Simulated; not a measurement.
The structure below was handed to an optimiser as a first guess. [Zr(OH)4]+, ligands placed rigidly round Zr1: square pyramidal cap.

```xyz
9

Zr     0.0070     0.0699     0.8223
O      1.7215     0.0699     0.0228
H      2.3278     0.8214     0.0910
O      0.0070     1.7784     0.0256
H     -0.2958     1.8887    -0.8831
O     -1.7071     0.0699     0.0230
H     -1.8868    -0.6041    -0.6491
O      0.0070    -1.6447     0.0228
H     -0.1806    -2.4494     0.5247
```
Charge +1, spin multiplicity 2.

Method: PBE0/def2-TZVP with def2 ECPs, unrestricted.

After 21 energy evaluations the energy has fallen by 285.9 kJ/mol and the intended bonds are there, in a shape that is four-coordinate with largest angles of 119° and 117°. The end point (C2): minimum.

Final distances Zr1–O2 2.037 Å, Zr1–O4 2.037 Å, Zr1–O6 1.876 Å, Zr1–O8 1.876 Å; angles at Zr1 68, 113, 113, 117, 117, 119°.

At the end point <S²> = 0.77. Spin–orbit coupling is left out, which matters for heavy atoms. The multiplicity was held at 2; other spin states were not compared, and one may lie lower. Bonds are judged by distance (1.2 times the sum of covalent radii, 1.32 for bridging hydrogen, 1.5 where pieces are held stiffly; atoms across a flat four-ring of two O, N, S or halogen bridges, and doubly bridged s-block atoms, are not joined).

The first relaxation and Hessian took roughly 14 core-minutes.
